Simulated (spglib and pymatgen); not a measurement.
PrLuO3: orthorhombic, a = 5.9671 Å, b = 8.2822 Å, c = 5.7331 Å, α = 90.00°, β = 90.00°, γ = 90.00°.

Q: Compute d for (3 2 -1) and (031) and their interplanar angle.

A: d(3 2 -1) = 1.711 Å, d(031) = 2.487 Å, angle between normals 75.9°; both lie in the zone [5 -3 9].

Q: Give the spacings of the planes (-1 -1 3) and (1 1 -2) and the angle between them.

A: d(-1 -1 3) = 1.778 Å, d(1 1 -2) = 2.467 Å, angle between normals 170.9°; both lie in the zone [-1 1 0].

Q: Compute d for (112) and (3 0 -2) and their interplanar angle.

A: d(112) = 2.467 Å, d(3 0 -2) = 1.634 Å, angle between normals 98.7°; both lie in the zone [-2 8 -3].

Coordinates from mp-21872 of the Materials Project (computed, not measured). (spglib and pymatgen; tolerance 0.01 Å.)
